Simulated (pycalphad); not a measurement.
## Effect of Zn content in Al-Zn-Sn

Computed with pycalphad from the COST 507 light-alloy database (1999), at 1 atm. The database dates from 1999; later assessments differ in places, in temperatures and in the compounds included. Phase fractions are per mole of atoms.

| alloy | liquidus (K) | first solid | solidus (K) | phases at 500 K |
|---|---|---|---|---|
| Al-0.32Zn-15.74Sn (at.%) | 875 | FCC_A1 | 500 | FCC_A1 0.84, BCT_A5 0.12, LIQUID 0.04 |
| Al-0.64Zn-15.74Sn (at.%) | 874 | FCC_A1 | 497 | FCC_A1 0.84, LIQUID 0.16 |
| Al-0.96Zn-15.74Sn (at.%) | 873 | FCC_A1 | 495 | FCC_A1 0.84, LIQUID 0.16 |
| Al-1.92Zn-15.74Sn (at.%) | 870 | FCC_A1 | 488 | FCC_A1 0.83, LIQUID 0.17 |

FCC_A1 is fcc; BCT_A5 is bct (Sn).
